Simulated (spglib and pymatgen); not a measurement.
## Mn4Ge6Ir7 structure problem

The cell below is in an arbitrary setting: basis, origin, orientation and order of atoms are not standard.

```
Mn4Ge6Ir7
1.0
   -8.07687     8.07687     0.00000
    0.00000    -8.07687     0.00000
    4.03844     4.03844     4.03844
Ge Ir Mn
6 7 4
Direct
  0.38776   0.83592   0.69507
  0.69385   0.75419   0.30725
  0.99994   0.75419   0.30725
  0.38776   0.14201   0.30725
  0.99994   0.06028   0.91943
  0.69385   0.14201   0.30725
  0.19385   0.69810   0.30725
  0.44385   0.44810   0.80725
  0.19385   0.19810   0.30725
  0.44385   0.69810   0.30725
  0.94385   0.44810   0.80725
  0.94385   0.19810   0.30725
  0.69385   0.44810   0.30725
  0.69385   0.44810   0.80725
  0.19385   0.44810   0.80725
  0.69385   0.94810   0.80725
  0.19385   0.94810   0.80725
```

Find the space group, the conventional cell and the occupied Wyckoff positions.

Cubic, point group m-3m, Pearson symbol cI34; the primitive cell holds 17 atoms. Sites, in one of the equivalent choices of origin:

Space group Im-3m (No. 229); a = b = c = 8.077 Å, α = β = γ = 90.00°

```tsv
atom	site	symmetry	x	y	z
Mn	8c	.-3m	0.2500	0.2500	0.2500
Ge	12e	4m.m	0.0000	0.0000	0.3061
Ir	12d	-4m.2	0.0000	0.2500	0.5000
Ir	2a	m-3m	0.0000	0.0000	0.0000
```

Structure: Materials Project mp-20246, relaxed with DFT. Worked out with spglib and pymatgen to 0.01 Å.
